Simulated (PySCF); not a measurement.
Calculation: TPSSh-D3(BJ)/def2-TZVP // BP86-D3(BJ)/def2-SVP in PySCF. All species are isolated molecules in the gas phase. 

Reference species: [Mo(CH3)6] (neutral, multiplicity 1).

* **mean distance from the central atom to its bonded neighbours**: 2.159 Å
* **HOMO**: -6.36 eV

Changed species: [Mo(F)2(CH3)4] (4 of 6 F replaced by CH3; the reference has 6 of 6 F replaced by CH3).

Problem. Give the shifts of the mean distance from the central atom to its bonded neighbours and HOMO.

Solution. the mean distance from the central atom to its bonded neighbours drops by 0.094 Å, to 2.065 Å; the HOMO decreases by 0.99 eV, to -7.35 eV.
